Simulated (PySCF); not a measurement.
F₃H₅Si₃.

```xyz
11

Si    -2.6363     0.2092     0.3533
Si    -0.7792    -1.1841     0.0188
Si     1.1096     0.1532    -0.1321
F      0.9803     1.1946    -1.3514
F      2.4774    -0.6603    -0.3569
F      1.3014     1.0285     1.2039
H     -2.4384     0.9834     1.6145
H     -2.7479     1.1507    -0.8000
H     -3.8775    -0.6147     0.4553
H     -0.5870    -2.1240     1.1642
H     -0.8978    -1.9580    -1.2538
```
Charge 0, spin multiplicity 1.

Coordinates come from a PBE0-D3(BJ)/def2-SVP optimisation. One conformer was computed; it need not be the lowest.

These are PBE/pcSseg-1 (PySCF) values and carry that method's errors. Non-relativistic, no solvent.

Computed absolute GIAO shielding of each atom: isotropic value and principal components (ppm):
| atom | σ(iso) | σ11 | σ22 | σ33 | span |
|---|---|---|---|---|---|
| Si1 | 446.2 | 443.5 | 445.2 | 450.0 | 6.5 |
| Si2 | 464.7 | 453.1 | 467.6 | 473.5 | 20.5 |
| Si3 | 370.0 | 344.2 | 358.2 | 407.7 | 63.5 |
| F4 | 270.0 | 201.0 | 236.8 | 372.4 | 171.4 |
| F5 | 266.4 | 200.6 | 225.5 | 373.1 | 172.5 |
| F6 | 270.0 | 200.9 | 236.8 | 372.3 | 171.4 |
| H7 | 27.5 | 24.0 | 25.9 | 32.4 | 8.4 |
| H8 | 27.5 | 24.0 | 25.9 | 32.4 | 8.4 |
| H9 | 27.4 | 24.0 | 25.0 | 33.1 | 9.1 |
| H10 | 27.8 | 24.4 | 25.6 | 33.5 | 9.0 |
| H11 | 27.8 | 24.4 | 25.6 | 33.5 | 9.0 |
